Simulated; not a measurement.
# The Al2Te2 bilayer (AB) under a gate

How does the Al2Te2 bilayer (AB) take up charge from its gate?

Method: plane-wave DFT, PBE-D3(BJ), built-in PAW.

Most raw output is cut from this account.

### Step 1. The structure

The cell holds 8 atoms: 4 Te and 4 Al. Its edges and angles: a = 4.087 Å, b = 4.087 Å, c = 56.394 Å, α = 90.0°, β = 90.0°, γ = 120.0°. Regions: layer 1: Al2Te2, 4 atoms (2 Te and 2 Al); layer 2: Al2Te2, 4 atoms (2 Te and 2 Al). Vacuum lies along c.

### Step 2. Relaxing the slab

The starting cell is a guess, so the in-plane lattice and the atoms are relaxed first, with the slab cut off from its images along the normal.

The input, input.yaml:

```yaml
crystal:
  lattice:
    - [4.0872, 0.0, 0.0]
    - [-2.0436, 3.5396190303, 0.0]
    - [0.0, 0.0, 56.3936775832]
  atoms:
    - { symbol: Te, position: [0.3333333333, 0.6666666667, 0.387454781] }
    - { symbol: Al, position: [0.0, 0.0, 0.407641785] }
    - { symbol: Al, position: [0.0, 0.0, 0.450554397] }
    - { symbol: Te, position: [0.3333333333, 0.6666666667, 0.470741401] }
    - { symbol: Te, position: [0.6666666667, 0.3333333333, 0.529258599] }
    - { symbol: Al, position: [0.3333333333, 0.6666666667, 0.549445603] }
    - { symbol: Al, position: [0.3333333333, 0.6666666667, 0.592358215] }
    - { symbol: Te, position: [0.6666666667, 0.3333333333, 0.612545219] }
  periodic: [true, true, false]
kpoints:
  mp_grid: { grid: [12, 12, 1] }
hamiltonian:
  xc: pbe
  dispersion: d3bj
scf:
  occupations: { method: fermi_dirac, width: 0.05 }
  convergence: { dr2_threshold: 1.0e-09 }
relax:
  f_tol: 0.004
  max_steps: 90
  cell: {}
output:
  write_potential: true
  write_density: true
  volumetric_format: npy
```

Command:

```bash
$ dft run input.yaml --threads 4 --pin off --max-ram 16384MiB --backend cpu --events-out ev --progress --plain --runs-dir out
```

Wall time 3.5 min (4 threads of Arm Neoverse V1, shared host); peak memory 1.5 GiB.

Step by step:

| step | energy less that of the first step (eV) | largest force component (eV/Å) | volume (Å³) |
| --- | --- | --- | --- |
| 1 | 0.0000 | 0.9032 | 815.85 |
| 2 | -0.2815 | 0.6220 | 819.73 |
| 3 | -0.3583 | 0.3515 | 818.80 |
| 4 | -0.3716 | 0.1598 | 795.67 |
| 5 | -0.3794 | 0.0378 | 806.40 |
| 6 | -0.3802 | 0.0026 | 806.33 |
| 7 | -0.3803 | 0.0036 | 806.14 |
| 8 | -0.3803 | 0.0007 | 806.15 |
| 9* | -0.3798 | 0.0008 | 806.15 |

Relaxation steps marked * repeat the geometry before them on a plane-wave basis chosen anew for their cell, so energy and pressure can jump there.

Forces are held to the 6 operations that the run works with; a distortion that breaks them can't arise in this run.

| cell as run | before | after | change |
| --- | --- | --- | --- |
| a (Å) | 4.087 | 4.063 | -0.6 % |
| b (Å) | 4.087 | 4.063 | -0.6 % |

The atoms that moved most (Å, along periodic axes as changes of fractional coordinates times the final cell, across vacuum about the mean position):

| atom | dx | dy | dz | length |
| --- | --- | --- | --- | --- |
| Te8 | 0.000 | 0.000 | 0.478 | 0.478 |
| Te1 | 0.000 | 0.000 | -0.478 | 0.478 |
| Al7 | 0.000 | 0.000 | 0.327 | 0.327 |
| Al2 | 0.000 | 0.000 | -0.327 | 0.327 |
| Al6 | 0.000 | 0.000 | 0.199 | 0.199 |
| Al3 | 0.000 | 0.000 | -0.199 | 0.199 |
| Te4 | 0.000 | 0.000 | -0.050 | 0.050 |
| Te5 | 0.000 | 0.000 | 0.049 | 0.049 |

The lattice constant a goes from 4.087 to 4.063 Å.

### Step 3. Gated layer, added electrons 0, start network

The slab is cut off from its images along the normal. A charged sheet stands for each gate, the layer takes the opposite charge, and a barrier ahead of the sheet keeps electrons from leaking to it. The uncharged case sets the zero; a dense mesh is needed because few carriers fill a small part of the zone.

The input, input.yaml:

```yaml
crystal:
  lattice:
    - [4.0628259816, 0.0, 0.0]
    - [-2.0314129908, 3.5185105112, 0.0]
    - [0.0, 0.0, 56.3500166884]
  atoms:
    - { symbol: Te, position: [0.3333333333, 0.6666666667, 0.3788818754] }
    - { symbol: Al, position: [0.0, 0.0, 0.4017634299] }
    - { symbol: Al, position: [0.0, 0.0, 0.4469886323] }
    - { symbol: Te, position: [0.3333333333, 0.6666666667, 0.4698366778] }
    - { symbol: Te, position: [0.6666666667, 0.3333333333, 0.5301397265] }
    - { symbol: Al, position: [0.3333333333, 0.6666666667, 0.5530134162] }
    - { symbol: Al, position: [0.3333333333, 0.6666666667, 0.5982347096] }
    - { symbol: Te, position: [0.6666666667, 0.3333333333, 0.6211181246] }
  periodic: [true, true, false]
  symmetry: { detect: true }
kpoints:
  mp_grid: { grid: [42, 42, 1] }
  band_path:
    path: [[0, 0, 0], [0.5, 0, 0], [0.33333333, 0.33333333, 0], [0, 0, 0]]
    npoints: 16
hamiltonian:
  xc: pbe
  dispersion: d3bj
scf:
  occupations: { method: fermi_dirac, width: 0.02585 }
  convergence: { dr2_threshold: 1.0e-10 }
output:
  forces: true
  eigenvalues: true
  dos: { projected: true, e_range: [-3, 3], de: 0.01 }
  write_potential: true
  write_density: true
  volumetric_format: npy
  elf: true
external_charges:
  - { charge: 0, barrier: 10, axis: 3, height: 38.5, sigma: 0.25 }
```

Run time: 5.9 min. Hardware: 4 threads; peak memory 4 GiB.

This step gave:

```
gap on the k-mesh                                                                   : 1.373 eV
gap along the path                                                                  : 1.373 eV
smallest direct gap along the path                                                  : 2.235 eV
gap, the smaller of path and mesh                                                   : 1.373 eV
potential beyond the upper barrier and gate, less the barrier, from the Fermi level : 4.198 eV
```

Running mean over a fixed 2.8 Å (it still follows the layers) of the planar mean; beyond a gate it holds the 10 eV model barrier. Electron's electrostatic potential energy less the Fermi level against z:

| z (Å) | electron's electrostatic potential energy less the Fermi level (eV) |
| --- | --- |
| 4 | 4.28 |
| 5 | 4.28 |
| 6 | 4.28 |
| 7 | 4.28 |
| 8 | 4.28 |
| 9 | 4.28 |
| 10 | 4.28 |
| 11 | 4.28 |
| 12 | 4.28 |
| 13 | 4.28 |
| 14 | 4.28 |
| 15 | 4.28 |
| 16 | 4.28 |
| 17 | 4.28 |
| 18 | 4.25 |
| 19 | 3.81 |
| 20 | 1.94 |
| 21 | -1.03 |
| 22 | -2.71 |
| 23 | -1.84 |
| 24 | -0.990 |
| 25 | -1.96 |
| 26 | -2.72 |
| 27 | -0.582 |
| 28 | 0.790 |
| 29 | 0.485 |
| 30 | -2.27 |
| 31 | -2.25 |
| 32 | -1.32 |
| 33 | -1.48 |
| 34 | -2.38 |
| 35 | -1.97 |
| 36 | 1.15 |
| 37 | 3.30 |
| 38 | 7.34 |
| 39 | 11.0 |
| 40 | 14.0 |
| 41 | 14.2 |
| 42 | 14.2 |
| 43 | 14.2 |
| 44 | 14.2 |
| 45 | 14.2 |
| 46 | 14.2 |
| 47 | 14.2 |
| 48 | 14.2 |
| 49 | 14.2 |
| 50 | 14.2 |
| 51 | 14.2 |
| 52 | 14.2 |

The density of states has structure finer than the step of the table below, so its rows give means over 0.1 eV, whole bins alone (the curve runs from -3 to 2.41 eV). Peaks (eV: height): -2.68: 13.7, -2.49: 12.6, -2.40: 13.9, -2.32: 10.6, -2.11: 11.3, -1.29: 11.3, 2.13: 13.9.

Table of density of states by energy, zero at the Fermi level of the run, which the smearing sets inside the gap; means over each step:

| energy (eV) | density of states (states/eV a cell) |
| --- | --- |
| -2.9 | 6.23 |
| -2.8 | 6.67 |
| -2.7 | 10.3 |
| -2.6 | 9.43 |
| -2.5 | 10.1 |
| -2.4 | 11.2 |
| -2.3 | 8.31 |
| -2.2 | 7.40 |
| -2.1 | 8.67 |
| -2.0 | 5.81 |
| -1.9 | 5.06 |
| -1.8 | 4.68 |
| -1.7 | 4.44 |
| -1.6 | 4.09 |
| -1.5 | 3.55 |
| -1.4 | 3.29 |
| -1.3 | 5.63 |
| -1.2 | 0.861 |
| -1.1 | 0.865 |
| -1.0 | 0.897 |
| -0.9 | 0.978 |
| -0.8 | 1.19 |
| -0.7 | 1.75 |
| -0.6 | 0 |
| -0.5 | 0 |
| -0.4 | 0 |
| -0.3 | 0 |
| -0.2 | 0 |
| -0.1 | 0 |
| 0.0 | 0 |
| 0.1 | 0 |
| 0.2 | 0 |
| 0.3 | 0 |
| 0.4 | 0 |
| 0.5 | 0 |
| 0.6 | 0 |
| 0.7 | 0.950 |
| 0.8 | 2.53 |
| 0.9 | 3.43 |
| 1.0 | 3.88 |
| 1.1 | 5.29 |
| 1.2 | 5.45 |
| 1.3 | 4.59 |
| 1.4 | 4.25 |
| 1.5 | 4.07 |
| 1.6 | 4.14 |
| 1.7 | 4.24 |
| 1.8 | 4.20 |
| 1.9 | 4.52 |
| 2.0 | 5.20 |
| 2.1 | 7.70 |
| 2.2 | 5.00 |
| 2.3 | 4.87 |

Projected DOS per atom over height of the atomic layer and energy from the Fermi level. Layers: Te Al Al Te Te Al Al Te from below.

Ten even steps from '0' (0.00 states/eV) to '9' (2.18 states/eV), each cell a mean:
```
13311331
14422442
13311221
12211221
12211231
22212332
11111211
00000000
00000000
00000000
00000000
00000000
00000000
00000000
00010000
31122113
31133113
32133113
52255336
92389226
82277229
51155115
```
Columns: height of the atomic layer (Å) from 21.4 to 35 (not evenly spaced); rows upwards: energy from the Fermi level (eV) from -2.98 to 2.42.

Electronic bands along the path, in eV, zero at the Fermi level of the run, which the smearing sets inside the gap:

| point | band 35 | band 36 | band 37 | band 38 | band 39 | band 40 | band 41 | band 42 |
| --- | --- | --- | --- | --- | --- | --- | --- | --- |
| Γ | -1.43 | -1.37 | -1.37 | -0.72 | 1.51 | 1.80 | 1.83 | 1.90 |
| halfway | -2.11 | -2.02 | -1.36 | -1.08 | 1.15 | 1.34 | 1.91 | 1.99 |
| M | -2.53 | -2.51 | -2.26 | -2.14 | 0.67 | 0.77 | 1.11 | 1.26 |
| halfway | -2.56 | -2.41 | -2.22 | -2.12 | 1.08 | 1.17 | 1.74 | 1.98 |
| K | -2.53 | -2.42 | -2.31 | -2.17 | 0.74 | 0.83 | 2.11 | 2.12 |
| halfway | -2.65 | -2.56 | -1.35 | -1.18 | 1.76 | 1.84 | 2.47 | 2.58 |
| Γ | -1.43 | -1.37 | -1.37 | -0.72 | 1.51 | 1.80 | 1.83 | 1.90 |

Valence density in the ca plane at fractional y = 0.667, with atoms of Te and Al within 0.2 Å of it. It is the smooth field of the valence electrons, not physical close to the nuclei.

Ten steps, logarithmic in the rise over the least value, from '0' (0 e/Å³) to '9' (14 e/Å³), each cell a mean:
```
00000000000000000001111111000111111100000112
00000000000000000000111111111111111000000122
00000000000000000001111111000111111100000112
00000000000000000012222111000011222211000111
00000000000000000123433210000012234321000011
00000000000000001246764210000012367642100001
00000000000000001358985310000012489963100000
00000000000000001358995310000012589963100000
00000000000000001246874210000012368742100001
00000000000000000123433210000012234331100011
00000000000000000012222110000011222211000011
```
Columns run along c (16.0 Å, from fractional 0.25 to 0.53 of the cell), rows up along a (4.1 Å). Atoms in or near the plane, at fractional coordinates: Te at (0.38, 0.33), Te at (0.47, 0.33).

ELF in the ca plane at fractional y = 0.667, with atoms of Te and Al within 0.2 Å of it. It is the smooth field of the valence electrons, not physical close to the nuclei.

Ten even steps from '0' (0.00) to '9' (0.85), each cell a mean:
```
00000000000000001223456544565445654321004777
00000000000000000001234434676433432100015776
00000000000000000123455544566445554321004777
00000000000000124677778753333357877765102567
00000000000002468876667863111257766678510245
00000000000013689864235763100257532368820013
00000000000024799851004563000256410047940002
00000000000024799851003563000256410047940001
00000000000013689863225663000256532368820013
00000000000002478976567863111257765678510135
00000000000000135777778753333357887775201467
```
Columns run along c (16.0 Å, from fractional 0.25 to 0.53 of the cell), rows up along a (4.1 Å). Atoms in or near the plane, at fractional coordinates: Te at (0.38, 0.33), Te at (0.47, 0.33).

Electrostatic potential energy in the ca plane at fractional y = 0.667, with atoms of Te and Al within 0.2 Å of it. With pseudopotentials it is smooth inside the atoms' cores, unlike the true potential.

Ten even steps from '0' (-22 eV) to '9' (0 eV), each cell a mean:
```
99999999999999999998887667888776778889999876
99999999999999999999887667888766788999999865
99999999999999999998887667888766778899999876
99999999999999999987667778888877766788999887
99999999999999999851014788999887510147899988
99999999999999998613740589999986137415899998
99999999999999998329992379999984099932799998
99999999999999998329992379999984099932799998
99999999999999998505850589999985048514899998
99999999999999999741003788999887410037899988
99999999999999999886667778898877766678999887
```
Columns run along c (16.0 Å, from fractional 0.25 to 0.53 of the cell; values clipped at the 3rd and 97th percentile), rows up along a (4.1 Å). Atoms in or near the plane, at fractional coordinates: Te at (0.38, 0.33), Te at (0.47, 0.33).

The gap, the smaller of path and mesh, is 1.373 eV.

### Step 4. Gated layer, added electrons 1×10¹³ per cm², start atoms

Changes to input.yaml since step 3:

```diff
@@ -16,7 +16,5 @@
   symmetry: { detect: true }
+total_charge: -0.014295
 kpoints:
   mp_grid: { grid: [42, 42, 1] }
-  band_path:
-    path: [[0, 0, 0], [0.5, 0, 0], [0.33333333, 0.33333333, 0], [0, 0, 0]]
-    npoints: 16
 hamiltonian:
@@ -30,3 +28,2 @@
   eigenvalues: true
-  dos: { projected: true, e_range: [-3, 3], de: 0.01 }
   write_potential: true
@@ -34,4 +31,4 @@
   volumetric_format: npy
-  elf: true
 external_charges:
   - { charge: 0, barrier: 10, axis: 3, height: 38.5, sigma: 0.25 }
+  - { charge: 0.014295, axis: 3, height: 40.0, sigma: 0.5 }
```

Wall time 6.8 min (4 threads); peak memory 4.1 GiB.

Numbers from this step:

| Item | Value |
| --- | --- |
| energy at zero smearing | -30075.0233 eV |
| potential beyond the upper barrier and gate, less the barrier, from the Fermi level | 2.828 eV |

Against the uncharged case this takes +1.37 V.

### Step 5. Gated layer, added electrons 3×10¹³ per cm², start atoms

Changes to input.yaml since step 4:

```diff
@@ -16,3 +16,3 @@
   symmetry: { detect: true }
-total_charge: -0.014295
+total_charge: -0.042885
 kpoints:
@@ -33,2 +33,2 @@
   - { charge: 0, barrier: 10, axis: 3, height: 38.5, sigma: 0.25 }
-  - { charge: 0.014295, axis: 3, height: 40.0, sigma: 0.5 }
+  - { charge: 0.042885, axis: 3, height: 40.0, sigma: 0.5 }
```

The job ended after 5.7 min (4 threads; peak memory 4.1 GiB; 23 min of CPU time).

Against the uncharged case this takes +2.79 V.

### Step 6. Gated layer, added electrons 6×10¹³ per cm², start atoms

Changes to input.yaml since step 5:

```diff
@@ -16,3 +16,3 @@
   symmetry: { detect: true }
-total_charge: -0.042885
+total_charge: -0.085771
 kpoints:
@@ -33,2 +33,2 @@
   - { charge: 0, barrier: 10, axis: 3, height: 38.5, sigma: 0.25 }
-  - { charge: 0.042885, axis: 3, height: 40.0, sigma: 0.5 }
+  - { charge: 0.085771, axis: 3, height: 40.0, sigma: 0.5 }
```

It took 5.9 min on 4 threads; peak memory 4.1 GiB; 23 min of CPU time.

Against the uncharged case this takes +4.82 V.

### Step 7. Gated layer, added electrons 10×10¹³ per cm², start atoms

Changes to input.yaml since step 6:

```diff
@@ -16,3 +16,3 @@
   symmetry: { detect: true }
-total_charge: -0.085771
+total_charge: -0.142951
 kpoints:
@@ -33,2 +33,2 @@
   - { charge: 0, barrier: 10, axis: 3, height: 38.5, sigma: 0.25 }
-  - { charge: 0.085771, axis: 3, height: 40.0, sigma: 0.5 }
+  - { charge: 0.142951, axis: 3, height: 40.0, sigma: 0.5 }
```

Elapsed: 6.3 min, on 4 threads; peak memory 4.1 GiB.

The electron's electrostatic potential energy less the Fermi level oscillates, so the rows of the table below give means over windows of 2 Å about each position, cut where the curve ends. Its maxima inside the range that stand out by 2 % of the span (Å: eV): 23.9: -1.49, 27.7: 0.397, 28.6: 0.362, 32.4: -1.69, 40.1: 7.31. Its minima: 21.9: -3.25, 26.0: -3.28, 28.2: 0.140, 30.4: -3.38, 34.5: -3.65.

Running mean over a fixed 2.8 Å (it still follows the layers) of the planar mean; beyond a gate it holds the 10 eV model barrier. The electron's electrostatic potential energy less the Fermi level by z; means over each step:

| z (Å) | electron's electrostatic potential energy less the Fermi level (eV) |
| --- | --- |
| 4 | 3.76 |
| 6 | 3.76 |
| 8 | 3.76 |
| 10 | 3.76 |
| 12 | 3.76 |
| 14 | 3.76 |
| 16 | 3.76 |
| 18 | 3.67 |
| 20 | 1.21 |
| 22 | -2.70 |
| 24 | -1.92 |
| 26 | -2.65 |
| 28 | 0.0983 |
| 30 | -2.39 |
| 32 | -2.16 |
| 34 | -3.09 |
| 36 | -0.675 |
| 38 | 3.37 |
| 40 | 6.82 |
| 42 | 6.81 |
| 44 | 6.78 |
| 46 | 6.78 |
| 48 | 6.78 |
| 50 | 6.78 |
| 52 | 6.78 |

Against the uncharged case this takes +7.41 V.

### Step 8. Gated layer, added electrons -1×10¹³ per cm², start atoms

Changes to input.yaml since step 7:

```diff
@@ -16,3 +16,3 @@
   symmetry: { detect: true }
-total_charge: -0.142951
+total_charge: 0.014295
 kpoints:
@@ -33,2 +33,2 @@
   - { charge: 0, barrier: 10, axis: 3, height: 38.5, sigma: 0.25 }
-  - { charge: 0.142951, axis: 3, height: 40.0, sigma: 0.5 }
+  - { charge: -0.014295, axis: 3, height: 40.0, sigma: 0.5 }
```

It took 5.7 min on 4 threads; peak memory 4 GiB.

Against the uncharged case this takes -1.40 V.

### Step 9. Gated layer, added electrons -3×10¹³ per cm², start atoms

Changes to input.yaml since step 8:

```diff
@@ -16,3 +16,3 @@
   symmetry: { detect: true }
-total_charge: 0.014295
+total_charge: 0.042885
 kpoints:
@@ -33,2 +33,2 @@
   - { charge: 0, barrier: 10, axis: 3, height: 38.5, sigma: 0.25 }
-  - { charge: -0.014295, axis: 3, height: 40.0, sigma: 0.5 }
+  - { charge: -0.042885, axis: 3, height: 40.0, sigma: 0.5 }
```

Run time: 5.6 min. Hardware: 4 threads; peak memory 4.1 GiB; 22 min of CPU time.

Against the uncharged case this takes -2.89 V.

### Step 10. Gated layer, added electrons -6×10¹³ per cm²

Changes to input.yaml since step 9:

```diff
@@ -16,5 +16,8 @@
   symmetry: { detect: true }
-total_charge: 0.042885
+total_charge: 0.085771
 kpoints:
   mp_grid: { grid: [42, 42, 1] }
+  band_path:
+    path: [[0, 0, 0], [0.5, 0, 0], [0.33333333, 0.33333333, 0], [0, 0, 0]]
+    npoints: 16
 hamiltonian:
@@ -28,2 +31,3 @@
   eigenvalues: true
+  dos: { projected: true, e_range: [-3, 3], de: 0.01 }
   write_potential: true
@@ -31,4 +35,5 @@
   volumetric_format: npy
+  elf: true
 external_charges:
   - { charge: 0, barrier: 10, axis: 3, height: 38.5, sigma: 0.25 }
-  - { charge: -0.042885, axis: 3, height: 40.0, sigma: 0.5 }
+  - { charge: -0.085771, axis: 3, height: 40.0, sigma: 0.5 }
```

Wall time 6.5 min (4 threads); peak memory 4.1 GiB; 26 min of CPU time.

Against the uncharged case this takes -5.07 V.

[end of part 1 of 2]

[Logs are printed without paths, hosts, clocks, repeated set-up lines and the standing remarks that a program may print on its own settings, such as how far it seeks lower states.]

[Hosts, paths, dates, database ids (printed as entryN), source tags and the programs' standing remarks are cut or masked in the printed files.]

[Maps of the electrostatic potential energy from the program leave out the sawtooth potential of an applied field or a dipole correction, so their vacuum need not be flat; planar profiles and work functions include it.]
